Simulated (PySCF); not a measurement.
Gas-phase reaction: 2 Ga(CH₃)₃ = 2 GaH₃ + C₃H₄ (allene) + C₃H₈

Method: PySCF energies plus ideal-gas RRHO corrections (1 bar). † marks an energy on the PBE0/def2-TZVP geometry and frequencies; other levels use their own. CCSD(T) freezes the core. 6-31G* has spherical d functions here. All species are closed-shell singlets. B3LYP is the form with VWN-RPA correlation. Ga: all electrons, no relativistic terms. Methyl groups turn as free rotors in Ga(CH₃)₃. GaH₃: computed as isolated molecules; such fragments, hydroxides, amides, oligomers or adducts are transient or little studied in the gas. CCSD(T) isn't extrapolated to the basis-set limit. The harmonic model lacks anharmonicity and excited electronic states, which grow with temperature; levels with a mode under 35 cm⁻¹ are left out. Internal rotation in C₃H₈ is treated as a harmonic vibration of one conformer, which makes the entropy rough.

ΔH° and ΔS° at 298 K: B3LYP/def2-TZVP† 347 kJ, 235 J/K; BLYP/def2-TZVP† 324 kJ, 235 J/K; CCSD(T)/def2-SVP† 346 kJ, 235 J/K; HF/6-31G* 310 kJ, 238 J/K.

### Question
With the heat capacities included, give log10 K (1 bar) at 500, 600, 1200, 1400, 2000 K from B3LYP/def2-TZVP†, BLYP/def2-TZVP†, CCSD(T)/def2-SVP†, HF/6-31G*.

### Answer
| T (K) | B3LYP/def2-TZVP† | BLYP/def2-TZVP† | CCSD(T)/def2-SVP† | HF/6-31G* |
|---|---|---|---|---|
| 500 | -24.0 | -21.6 | -23.9 | -20.0 |
| 600 | -18.0 | -16.0 | -17.9 | -14.6 |
| 1200 | -2.9 | -2.0 | -2.9 | -1.1 |
| 1400 | -0.8 | 0.1 | -0.7 | 0.8 |
| 2000 | 3.1 | 3.7 | 3.2 | 4.3 |
